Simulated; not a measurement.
Input file for Si(Cl)2(Br)(Me) (CH₃BrCl₂Si), SMILES C[Si](Cl)(Cl)Br, PBE-D3(BJ)/def2-SVP.

Input for the program:
```yaml
crystal:
  periodic: [false, false, false]
  atoms:
    - {symbol: C, position_ang: [-0.79289877, -2.12268434, 0.00000001]}
    - {symbol: Si, position_ang: [-0.48544890, -0.29173277, 0.00000000]}
    - {symbol: Cl, position_ang: [-1.32705564, 0.57804057, -1.67013902]}
    - {symbol: Cl, position_ang: [-1.32705564, 0.57804058, 1.67013902]}
    - {symbol: Br, position_ang: [1.69261231, 0.13274496, -0.00000000]}
    - {symbol: H, position_ang: [-0.34572917, -2.57984421, -0.89602767]}
    - {symbol: H, position_ang: [-0.34572917, -2.57984421, 0.89602770]}
    - {symbol: H, position_ang: [-1.87640352, -2.31940007, 0.00000002]}
basis:
  gaussian:
    orbitals: def2-SVP
hamiltonian:
  xc: pbe
  dispersion: d3bj
relax: {f_tol: 0.002, max_steps: 200}
```

Output:

```
WARN dft: RAYON_NUM_THREADS=1 ignored (pool sized by the plan → 1); use --threads N
Functional definition: PBE
integrals: 0.07 GiB planned
1263 factors; their error is unknown
mean field: 0.33 GiB planned
mean field evaluation 1: about -104007.2055 eV, gradient 5.2e1 eV
mean field evaluation 2: about -103997.7343 eV, gradient 7.2e1 eV
mean field evaluation 4: about -104013.7761 eV, gradient 4.9e0 eV
mean field evaluation 8: about -104013.8369 eV, gradient 3.2e-1 eV
mean field evaluation 16: about -104013.7227 eV, gradient 2.8e-4 eV
mean field -104013.72274877 eV, -3822.4338079838 hartree, gradient 4.2e-5 eV, S^2 0.000000; 0 other end points of the search recorded, 0 dependent functions left out
the calculation of the forces begins
reference -104013.72278155 eV, -3822.4338091883 hartree; 46, 46 occupied and 69, 69 virtual orbitals, 1263 factors
relax step   1: F+E_penalty+E_count = -104014.00285784 eV  Δ(F+E_penalty+E_count) = +0.000e0 eV  max|allowed force component| = 2.286e-1 eV/Å  Δτ_max = 0.0000 Å  (28 SCF iters, accepted)
these checks for a lower state are left out or cut short: starts, cluster_reference, orbital_swaps, neighbouring_geometries, increment
integrals: 0.07 GiB planned
1263 factors; their error is unknown
mean field: 0.33 GiB planned
mean field -104013.72908541 eV, -3822.4340408510 hartree, gradient 1.7e-5 eV, S^2 0.000000; 0 other end points of the search recorded, 0 dependent functions left out
the calculation of the forces begins
reference -104013.72911823 eV, -3822.4340420573 hartree; 46, 46 occupied and 69, 69 virtual orbitals, 1263 factors
relax step   2: F+E_penalty+E_count = -104014.00798458 eV  Δ(F+E_penalty+E_count) = -5.127e-3 eV  max|allowed force component| = 6.109e-2 eV/Å  Δτ_max = 0.0120 Å  (28 SCF iters, accepted)
these checks for a lower state are left out or cut short: starts, cluster_reference, orbital_swaps, neighbouring_geometries, increment
integrals: 0.07 GiB planned
1263 factors; their error is unknown
mean field: 0.33 GiB planned
mean field evaluation 32: about -104013.7295 eV, gradient 4.7e-4 eV
mean field -104013.72947075 eV, -3822.4340550121 hartree, gradient 1.7e-5 eV, S^2 0.000000; 0 other end points of the search recorded, 0 dependent functions left out
the calculation of the forces begins
reference -104013.72950360 eV, -3822.4340562194 hartree; 46, 46 occupied and 69, 69 virtual orbitals, 1263 factors
relax step   3: F+E_penalty+E_count = -104014.00824431 eV  Δ(F+E_penalty+E_count) = -2.597e-4 eV  max|allowed force component| = 2.315e-2 eV/Å  Δτ_max = 0.0037 Å  (29 SCF iters, accepted)
these checks for a lower state are left out or cut short: starts, cluster_reference, orbital_swaps, neighbouring_geometries, increment
integrals: 0.07 GiB planned
1263 factors; their error is unknown
mean field: 0.33 GiB planned
mean field -104013.72947929 eV, -3822.4340553259 hartree, gradient 3.7e-5 eV, S^2 0.000000; 0 other end points of the search recorded, 0 dependent functions left out
the calculation of the forces begins
reference -104013.72951214 eV, -3822.4340565330 hartree; 46, 46 occupied and 69, 69 virtual orbitals, 1263 factors
relax step   4: F+E_penalty+E_count = -104014.00825554 eV  Δ(F+E_penalty+E_count) = -1.123e-5 eV  max|allowed force component| = 4.988e-3 eV/Å  Δτ_max = 0.0008 Å  (20 SCF iters, accepted)
these checks for a lower state are left out or cut short: starts, cluster_reference, orbital_swaps, neighbouring_geometries, increment
integrals: 0.07 GiB planned
1263 factors; their error is unknown
mean field: 0.33 GiB planned
mean field -104013.72948241 eV, -3822.4340554404 hartree, gradient 6.9e-6 eV, S^2 0.000000; 0 other end points of the search recorded, 0 dependent functions left out
the calculation of the forces begins
reference -104013.72951525 eV, -3822.4340566475 hartree; 46, 46 occupied and 69, 69 virtual orbitals, 1263 factors
relax step   5: F+E_penalty+E_count = -104014.00825608 eV  Δ(F+E_penalty+E_count) = -5.371e-7 eV  max|allowed force component| = 4.823e-4 eV/Å  Δτ_max = 0.0002 Å  (19 SCF iters, accepted)
integrals: 0.07 GiB planned
1263 factors; their error is unknown
mean field: 0.33 GiB planned
mean field evaluation 64: about -104013.7295 eV, gradient 4.5e-5 eV
mean field -104013.72948241 eV, -3822.4340554404 hartree, gradient 1.9e-5 eV, S^2 0.000000; 1 other end points of the search recorded, 0 dependent functions left out
the calculation of the forces begins
reference -104013.72951525 eV, -3822.4340566475 hartree; 46, 46 occupied and 69, 69 virtual orbitals, 1263 factors
Total energy: -104014.00828893 eV, -3822.4443013910 hartree
Atom 0 at    -0.793520    -2.125250     0.000000 Å, force    -0.000482    -0.000439     0.000000 eV/Å
Atom 1 at    -0.486349    -0.288661     0.000000 Å, force    -0.000087    -0.000156     0.000000 eV/Å
Atom 2 at    -1.331478     0.582548    -1.678298 Å, force     0.000016     0.000053     0.000027 eV/Å
Atom 3 at    -1.331478     0.582548     1.678298 Å, force     0.000016     0.000053    -0.000027 eV/Å
Atom 4 at     1.704077     0.133792    -0.000000 Å, force     0.000091    -0.000053    -0.000000 eV/Å
Atom 5 at    -0.342475    -2.583508    -0.902112 Å, force     0.000156     0.000257    -0.000010 eV/Å
Atom 6 at    -0.342475    -2.583508     0.902112 Å, force     0.000156     0.000257     0.000010 eV/Å
Atom 7 at    -1.884011    -2.322641     0.000000 Å, force     0.000134     0.000029     0.000000 eV/Å
Dipole moment:    -0.063452    -0.410671     0.000000 e Å
```

The run converged.
